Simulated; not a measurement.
Subject: the formation energy of the neutral O_N in TiN (rock salt, Fm-3m). Reaction: 32 TiN (rock salt) + 1/2 O2 (gas) → cell A + 1/2 N2 (gas).

Cell A: a supercell of 64 sites of TiN (rock salt, Fm-3m) with O on a N site (6 Ti at 2.23 Å); partly filled levels (a metallic host or states in the gap) with PBE; an odd number of electrons; spin state with PBE: no moments, k-point mesh 3×3×3.
```
CELL_PARAMETERS angstrom
      8.49401     0.00000     0.00000
      0.00000     8.49401     0.00000
      0.00000     0.00000     8.49401
ATOMIC_POSITIONS crystal
  Ti 0.98786 0.00000 0.00000
  Ti 0.25000 0.26214 0.00000
  O  0.25000 0.00000 0.00000
  N  0.00072 0.24928 0.00000
  Ti 0.99800 0.50000 0.00000
  Ti 0.25000 0.73786 0.00000
  N  0.25000 0.50000 0.00000
  N  0.00072 0.75072 0.00000
  Ti 0.51214 0.00000 0.00000
  Ti 0.75000 0.25200 0.00000
  N  0.75000 0.00000 0.00000
  N  0.49928 0.24928 0.00000
  Ti 0.50200 0.50000 0.00000
  Ti 0.75000 0.74800 0.00000
  N  0.75000 0.50000 0.00000
  N  0.49928 0.75072 0.00000
  Ti 0.25000 0.00000 0.26214
  Ti 0.00131 0.24869 0.24869
  N  0.00072 0.00000 0.24928
  N  0.25000 0.24928 0.24928
  Ti 0.25000 0.50000 0.25200
  Ti 0.00131 0.75131 0.24869
  N  0.99967 0.50000 0.25033
  N  0.25000 0.75072 0.24928
  Ti 0.75000 0.00000 0.25200
  Ti 0.49869 0.24869 0.24869
  N  0.49928 0.00000 0.24928
  N  0.75000 0.25033 0.25033
  Ti 0.75000 0.50000 0.25010
  Ti 0.49869 0.75131 0.24869
  N  0.50033 0.50000 0.25033
  N  0.75000 0.74967 0.25033
  Ti 0.99800 0.00000 0.50000
  Ti 0.25000 0.25200 0.50000
  N  0.25000 0.00000 0.50000
  N  0.99967 0.25033 0.50000
  Ti 0.99990 0.50000 0.50000
  Ti 0.25000 0.74800 0.50000
  N  0.25000 0.50000 0.50000
  N  0.99967 0.74967 0.50000
  Ti 0.50200 0.00000 0.50000
  Ti 0.75000 0.25010 0.50000
  N  0.75000 0.00000 0.50000
  N  0.50033 0.25033 0.50000
  Ti 0.50010 0.50000 0.50000
  Ti 0.75000 0.74990 0.50000
  N  0.75000 0.50000 0.50000
  N  0.50033 0.74967 0.50000
  Ti 0.25000 0.00000 0.73786
  Ti 0.00131 0.24869 0.75131
  N  0.00072 0.00000 0.75072
  N  0.25000 0.24928 0.75072
  Ti 0.25000 0.50000 0.74800
  Ti 0.00131 0.75131 0.75131
  N  0.99967 0.50000 0.74967
  N  0.25000 0.75072 0.75072
  Ti 0.75000 0.00000 0.74800
  Ti 0.49869 0.24869 0.75131
  N  0.49928 0.00000 0.75072
  N  0.75000 0.25033 0.74967
  Ti 0.75000 0.50000 0.74990
  Ti 0.49869 0.75131 0.75131
  N  0.50033 0.50000 0.74967
  N  0.75000 0.74967 0.74967
```

Reference: TiN (rock salt, Fm-3m), 64 atoms in the cell, a perfect crystal on lattice vectors that match the other cells'; metallic (partly filled levels) with PBE; spin state with PBE: run without spin, k-point mesh 3×3×3 on the run's own vectors.

Reference: an isolated N2 molecule (singlet) in a box of 11 × 11 × 13 Å.

Reference: an isolated O2 molecule (triplet) in a box of 11 × 11 × 13 Å.

All numbers come from an electronic-structure code, plane waves with PAW, the program's default PAW set, cutoff 420 eV. The structures are at rest with PBE, within the held lattices. Neutral cells; Fermi-Dirac smearing of at most 0.05 eV in the solids, energies taken to zero width. Larger cells are relaxed from a start prepared with the learned potential CHGNet, on a coarser mesh till forces fall under 0.03 eV/Å, which some starts already meet. A dispersion term (D3(BJ), or D4 for r2SCAN) was computed beside these levels and is taken off wherever the name lacks it. Nuclei at rest; no vibrational terms. No structure search was made; lower ones may exist. Values are for these cell sizes. Mesh and cell size may move defect energies by 0.1 eV or more. The value holds for the reservoirs listed; other chemical potentials shift it. Cell A has symmetry Pm-3m and got no random move, so less symmetric positions, which may lie lower, weren't tried.

**Question.** Give the value at the level PBE.

**Answer.** -1.93 eV, for 32 TiN (rock salt) + 1/2 O2 (gas) → cell A + 1/2 N2 (gas).
